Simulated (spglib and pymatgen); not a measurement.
This cell was written in a non-standard basis with a shifted origin.

```yaml
crystal:
  lattice:
    - [2.70418, 2.66874, -1.60363]
    - [-1.27557, 5.29131, -3.95016]
    - [7.70075, 3.45533, 2.82856]
  atoms:
    - { symbol: Au, position: [0.13834, 0.99942, 0.33823] }
    - { symbol: Ni, position: [0.63834, 0.49942, 0.33823] }
    - { symbol: Sn, position: [0.18200, 0.95575, 0.00490] }
    - { symbol: Sn, position: [0.09467, 0.04308, 0.67157] }
```

Task: Reduce this cell to its standard setting and name the space group.

Result: Trigonal, point group -3m, Pearson symbol hP4; the primitive cell holds 4 atoms. Sites, in one of the equivalent choices of origin:

Space group P-3m1 (No. 164); a = b = 4.1239 Å, c = 5.3125 Å, α = β = 90.00°, γ = 120.00°

| atom | site | symmetry | x | y | z |
|---|---|---|---|---|---|
| Ni | 1a | -3m. | 0.0000 | 0.0000 | 0.0000 |
| Sn | 2d | 3m. | 0.3333 | 0.6667 | 0.2103 |
| Au | 1b | -3m. | 0.0000 | 0.0000 | 0.5000 |

Coordinates from mp-1206638 of the Materials Project (computed, not measured). By spglib and pymatgen, symprec 0.01 Å.
